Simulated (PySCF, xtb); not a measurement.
Homolysis of single bonds, series formyl-X. All species are isolated molecules in the gas phase. One relaxed conformer stands for each flexible species; it need not be the lowest. Strings in code marks are SMILES.

Quantity: homolytic bond dissociation enthalpy at 298 K (no spin–orbit term), in eV. Thermal and zero-point terms are GFN2-xTB rigid-rotor harmonic values (xtb).

Level 1: B3LYP/3-21G // PBE0-D3(BJ)/def2-TZVP (PySCF)
Level 2: B3LYP/6-31G* // PBE0-D3(BJ)/def2-TZVP (PySCF)
Level 3: BP86/6-31G* // PBE0-D3(BJ)/def2-TZVP (PySCF)
Level 4: PBE/6-31G* // PBE0-D3(BJ)/def2-TZVP (PySCF)

```tsv
species	level 1	level 2	level 3	level 4
C–C bond of `CC(C)C=O` (C–C–C–O torsion 119°), giving `C[CH]C` and `[CH]=O`	3.48	3.31	3.37	3.47
S–C bond of `CSC=O` (C–S–C–O torsion 0°), giving `C[S]` and `[CH]=O`	2.79	3.08	3.31	?
C–C bond of `CC=O`, giving `[CH3]` and `[CH]=O`	?	3.62	3.70	3.81
C–C bond of `C#CC=O`, giving `[CH]=O` and `[C]#C`	5.06	?	?	?
N–C bond of `NC=O`, giving `[CH]=O` and `[NH2]`	4.64	?	4.47	4.58
C–C bond of `CC(=O)C=O` (O–C–C–O torsion 180°), giving `O=[C]C=O` and `[CH3]`	3.34	3.41	3.37	?
C–C bond of `CC(C)C=O` (C–C–C–O torsion 119°), giving `C[CH]C=O` (C–C–C–O torsion 180°) and `[CH3]`	3.22	3.10	3.18	3.30
C–O bond of `COC=O` (C–O–C–O torsion 0°), giving `[CH3]` and `[O]C=O`	?	3.72	3.54	3.61
C–C bond of `N#CC=O`, giving `[CH]=O` and `[C]#N`	?	4.59	4.55	4.64
C–O bond of `O=CO` (O–C–O–H torsion 0°), giving `[CH]=O` and `[OH]`	4.73	4.76	5.00	5.10
C–C bond of `CCC=O` (C–C–C–O torsion 126°), giving `[CH2]C` and `[CH]=O`	?	3.45	3.52	3.63
C–C bond of `CCC=O` (C–C–C–O torsion 126°), giving `[CH2]C=O` and `[CH3]`	3.40	?	?	3.57
```

Task: What belongs in the gaps?

Result: 
- S–C bond of `CSC=O` (C–S–C–O torsion 0°), giving `C[S]` and `[CH]=O`, level 4: 3.41
- C–C bond of `CC=O`, giving `[CH3]` and `[CH]=O`, level 1: 3.67
- C–C bond of `C#CC=O`, giving `[CH]=O` and `[C]#C`, level 2: 5.04
- C–C bond of `C#CC=O`, giving `[CH]=O` and `[C]#C`, level 3: 5.13
- C–C bond of `C#CC=O`, giving `[CH]=O` and `[C]#C`, level 4: 5.21
- N–C bond of `NC=O`, giving `[CH]=O` and `[NH2]`, level 2: 4.29
- C–C bond of `CC(=O)C=O` (O–C–C–O torsion 180°), giving `O=[C]C=O` and `[CH3]`, level 4: 3.46
- C–O bond of `COC=O` (C–O–C–O torsion 0°), giving `[CH3]` and `[O]C=O`, level 1: 3.81
- C–C bond of `N#CC=O`, giving `[CH]=O` and `[C]#N`, level 1: 4.79
- C–C bond of `CCC=O` (C–C–C–O torsion 126°), giving `[CH2]C` and `[CH]=O`, level 1: 3.56
- C–C bond of `CCC=O` (C–C–C–O torsion 126°), giving `[CH2]C=O` and `[CH3]`, level 2: 3.35
- C–C bond of `CCC=O` (C–C–C–O torsion 126°), giving `[CH2]C=O` and `[CH3]`, level 3: 3.45
